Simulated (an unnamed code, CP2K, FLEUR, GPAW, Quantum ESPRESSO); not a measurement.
**Lu3AlN (P1, 5 atoms in the cell) computed with different codes at matched settings**

Self-consistent single point.

```
Lu3AlN
1.0
    4.60314     0.00000     0.00000
    0.00000     4.60314     0.00000
    0.00000     0.00000     4.60314
Lu Al N
3 1 1
Cartesian
  2.28056   2.33830  -0.00683
 -0.01771   2.24736   2.30561
  2.23958  -0.00396   2.28290
 -0.00197  -0.05508   0.00187
  2.40425   2.37808   2.32116
```

All programs got the same cell, k-point mesh and kind of occupations (in the unnamed code's words: kpoints.mp_grid.grid = 4 4 4; scf.occupations.method = fermi_dirac; scf.occupations.width = 0.136 eV); potentials, basis and cutoffs are each program's usual ones.

```json
[
 {"code": "FLEUR", "model": "LDA (Vosko-Wilk-Nusair), all-electron FLAPW (FLEUR), scalar-relativistic valence", "pressure (GPa)": "–", "largest force (eV/Å)": "1.460", "cutoff": "Kmax 4.3 1/bohr"},
 {"code": "unnamed code", "model": "LDA (PW92), PAW files made with PBE", "pressure (GPa)": "-4.58", "largest force (eV/Å)": "1.465", "cutoff": "default"},
 {"code": "Quantum ESPRESSO", "model": "LDA (PZ), PSlibrary PAW (LDA) pseudopotentials", "pressure (GPa)": "-5.68", "largest force (eV/Å)": "1.377", "cutoff": "50 Ry"},
 {"code": "GPAW", "model": "LDA (Perdew-Wang 92), GPAW PAW datasets LDA (gpaw-data 1.0.1)", "pressure (GPa)": "–", "largest force (eV/Å)": "1.480", "cutoff": "950 eV"},
 {"code": "CP2K", "model": "LDA (Pade form), GPW, DZVP-MOLOPT-SR-GTH basis, GTH-PADE potentials (GTH_POTENTIALS)", "pressure (GPa)": "-5.09", "largest force (eV/Å)": "1.456", "cutoff": "grid 500 Ry"}
]
```

Size of the force on each atom (eV/Å): Sizes of forces hide their directions.

| code | Lu1 | Lu2 | Lu3 | Al4 | N5 |
|---|---|---|---|---|---|
| FLEUR | 0.307 | 0.632 | 0.571 | 0.277 | 1.460 |
| unnamed code | 0.306 | 0.636 | 0.570 | 0.274 | 1.465 |
| Quantum ESPRESSO | 0.306 | 0.553 | 0.554 | 0.274 | 1.377 |
| GPAW | 0.308 | 0.650 | 0.576 | 0.276 | 1.480 |
| CP2K | 0.301 | 0.626 | 0.564 | 0.272 | 1.456 |

A dash marks a value that a program does not give, or that is left out as unsure.

The spread over the programs that give each value: pressure within 1.10 GPa; largest force within 0.103 eV/Å.

The starting cell comes from a database of computed structures (which also holds hypothetical and non-ambient phases and stackings), without a prior relaxation at this level. Its atoms were displaced at random from the sites of space group no. 221. On the unnamed code's run: Spin-orbit coupling is off. In the base run, with a pressure of about -4 GPa the cell is away from its equilibrium volume at this level. In the base run, forces exceed 1 eV/Å. Without a gap this mesh is coarse (it stands for a supercell whose shortest vector is 18 Å).

**Question.** Why do the programs differ, and what cannot be compared?

**Answer.** Differences of this kind can come from the potentials, where these differ, and from what each basis and cutoff leave unconverged. The valence holds different numbers of electrons (FLEUR 83, the unnamed code 83, Quantum ESPRESSO 41, GPAW 83, CP2K 83). The zero of total energies and Fermi levels follows the potentials and each program's conventions, so they are not compared here. CP2K uses small atom-centred bases, whose incompleteness enters pressures, forces and empty levels differently from a plane-wave cutoff. FLEUR treats all electrons, but the usual bases taken here (sphere radii, linearisation, local orbitals, empty states) were not tested for convergence, so the values are no reference for the others. The unnamed code's pressure is given at a fixed set of plane waves, as the other plane-wave codes print theirs; with its correction for the finite basis it is -4.45 GPa. The pressure of GPAW is left out: its cutoff lies under the one at which its stress was checked. The same LDA comes in different parametrisations, which differ slightly. In the force vectors, Quantum ESPRESSO (by 0.144) lies more than 0.08 eV/Å from the median of the plane-wave programs.

The shared mesh is coarse (it stands for a supercell whose shortest vector is 18 Å), so the values are not converged in it.

Left out of this page: ABINIT (stopped by limits of time or memory).

Keys are those of the unnamed code.
